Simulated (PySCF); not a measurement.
AlF, charge +1, doublet, geometry from GFN2-xTB (such geometries of metal compounds can be far from the true shape) (a state made from the parent by changing its charge; the spin is typed, not shown lowest); R2SCAN/def2-TZVP run with PySCF.

Input for PySCF:
```python
from pyscf import gto, scf, dft

mol = gto.M(
    atom='''
Al   -0.000000   -0.000000   -0.660215
F     0.000000    0.000000    0.953644
''',
    basis='def2-tzvp',
    charge=1,
    spin=1,
    verbose=4,
)

mf = dft.UKS(mol)
mf.xc = 'r2scan'
mf.kernel()
mf.analyze()
```

**Question.** Write the output that PySCF gives for this input, abridged.

**Answer.** 
```
PySCF version 2.14.0

[INPUT] verbose = 4
[INPUT] num. atoms = 2
[INPUT] num. electrons = 21
[INPUT] charge = 1
[INPUT] spin (= nelec alpha-beta = 2S) = 1
[INPUT] symmetry False subgroup None
[INPUT] Mole.unit = angstrom
[INPUT] Symbol           X                Y                Z      unit          X                Y                Z       unit  Magmom
[...]
nuclear repulsion = 38.3637812706314
number of shells = 24
number of NR pGTOs = 109
number of NR cGTOs = 68
basis = def2-tzvp
ecp = {}

******** <class 'pyscf.dft.uks.UKS'> ********
method = UKS
initial guess = minao
damping factor = 0
level_shift factor = 0
DIIS = <class 'pyscf.scf.diis.CDIIS'>
diis_start_cycle = 1
diis_space = 8
diis_damp = 0
SCF conv_tol = 1e-09
SCF conv_tol_grad = None
SCF max_cycles = 50
direct_scf = True
direct_scf_tol = 1e-13
number electrons alpha = 11  beta = 10
XC library pyscf.dft.libxc version 7.1.2
    S. Lehtola, C. Steigemann, M. J. T. Oliveira, and M. A. L. Marques,  SoftwareX 7, 1–5 (2018)
XC functionals = r2scan
    J. W. Furness, A. D. Kaplan, J. Ning, J. P. Perdew, and J. Sun,  J. Phys. Chem. Lett. 11, 8208–8215 (2020)
    J. W. Furness, A. D. Kaplan, J. Ning, J. P. Perdew, and J. Sun,  J. Phys. Chem. Lett. 11, 9248–9248 (2020)
    J. W. Furness, A. D. Kaplan, J. Ning, J. P. Perdew, and J. Sun,  J. Phys. Chem. Lett. 11, 8208–8215 (2020)
    J. W. Furness, A. D. Kaplan, J. Ning, J. P. Perdew, and J. Sun,  J. Phys. Chem. Lett. 11, 9248–9248 (2020)
radial grids:
    Treutler-Ahlrichs [JCP 102, 346 (1995); DOI:10.1063/1.469408] (M4) radial grids

becke partition: Becke, JCP 88, 2547 (1988); DOI:10.1063/1.454033
pruning grids: <function nwchem_prune>
grids dens level: 3
symmetrized grids: False
atomic radii adjust function: <function treutler_atomic_radii_adjust>
small_rho_cutoff = 0
Set gradient conv threshold to 3.16228e-05
tot grids = 33448
init E= -342.288508785063

cycle= 1 E= -341.867450048435  delta_E= 0.421  |g|= 0.489  |ddm|=  1.1
cycle= 2 E= -340.437585376918  delta_E= 1.43  |g|= 1.98  |ddm|= 1.42
cycle= 3 E= -341.965937492309  delta_E= -1.53  |g|= 0.0591  |ddm|= 1.05
cycle= 4 E= -341.966500431683  delta_E= -0.000563  |g|= 0.0361  |ddm|= 0.0704
cycle= 5 E= -341.966925841398  delta_E= -0.000425  |g|= 0.00765  |ddm|= 0.017
cycle= 6 E= -341.966951804976  delta_E= -2.6e-05  |g|= 0.00101  |ddm|= 0.00749
cycle= 7 E= -341.96695253978  delta_E= -7.35e-07  |g|= 0.00021  |ddm|= 0.00155
cycle= 8 E= -341.966952588592  delta_E= -4.88e-08  |g|= 6.93e-05  |ddm|= 0.000374
[...]
converged SCF energy = -341.96695259275  <S^2> = 0.7515375  2S+1 = 2.0015369
Total Energy =                        -341.966952592749863
[...]
spin_pop of  0 Al 5py       0.00008
spin_pop of  0 Al 5pz       0.00122
spin_pop of  0 Al 6px      -0.00000
spin_pop of  0 Al 6py      -0.00000
spin_pop of  0 Al 6pz       0.00004
spin_pop of  0 Al 3dxy     -0.00000
spin_pop of  0 Al 3dyz     -0.00113
spin_pop of  0 Al 3dz^2     0.00008
spin_pop of  0 Al 3dxz     -0.00113
spin_pop of  0 Al 3dx2-y2   -0.00000
spin_pop of  0 Al 4dxy      0.00000
spin_pop of  0 Al 4dyz     -0.00005
spin_pop of  0 Al 4dz^2     0.00006
spin_pop of  0 Al 4dxz     -0.00005
spin_pop of  0 Al 4dx2-y2    0.00000
spin_pop of  0 Al 4f-3     -0.00000
spin_pop of  0 Al 4f-2      0.00000
spin_pop of  0 Al 4f-1     -0.00007
spin_pop of  0 Al 4f+0      0.00009
spin_pop of  0 Al 4f+1     -0.00007
spin_pop of  0 Al 4f+2      0.00000
spin_pop of  0 Al 4f+3     -0.00000
spin_pop of  1 F 1s       -0.00000
spin_pop of  1 F 2s        0.00191
spin_pop of  1 F 3s        0.00021
spin_pop of  1 F 4s        0.00002
spin_pop of  1 F 5s        0.00001
spin_pop of  1 F 2px      -0.00786
spin_pop of  1 F 2py      -0.00786
spin_pop of  1 F 2pz       0.07050
spin_pop of  1 F 3px      -0.00004
spin_pop of  1 F 3py      -0.00004
spin_pop of  1 F 3pz       0.00018
spin_pop of  1 F 4px       0.00000
spin_pop of  1 F 4py       0.00000
spin_pop of  1 F 4pz       0.00010
spin_pop of  1 F 3dxy     -0.00000
spin_pop of  1 F 3dyz     -0.00003
spin_pop of  1 F 3dz^2     0.00034
spin_pop of  1 F 3dxz     -0.00003
spin_pop of  1 F 3dx2-y2   -0.00000
spin_pop of  1 F 4dxy     -0.00000
spin_pop of  1 F 4dyz     -0.00003
spin_pop of  1 F 4dz^2     0.00005
spin_pop of  1 F 4dxz     -0.00003
spin_pop of  1 F 4dx2-y2    0.00000
spin_pop of  1 F 4f-3     -0.00000
spin_pop of  1 F 4f-2      0.00000
spin_pop of  1 F 4f-1      0.00001
spin_pop of  1 F 4f+0      0.00002
spin_pop of  1 F 4f+1      0.00001
spin_pop of  1 F 4f+2      0.00000
spin_pop of  1 F 4f+3     -0.00000
 ** Mulliken Spin Density (per atom)  **
spin density of  0 Al =      0.94254
spin density of  1 F =      0.05746
 ** Mulliken pop alpha/beta on meta-lowdin orthogonal AOs **
 ** Mulliken pop       alpha | beta **
In total            11.00000 | 10.00000
 ** Mulliken atomic charges   ( Nelec_alpha | Nelec_beta ) **
charge of  0Al =      1.41942  (     6.26156      5.31902 )
charge of  1F =     -0.41942  (     4.73844      4.68098 )

WARN: System has nonzero charge 1; the dipole moment is origin-dependent.
Location of origin: [0. 0. 0.]

Dipole moment(X, Y, Z, Debye): -0.00000,  0.00000, -5.30565
```
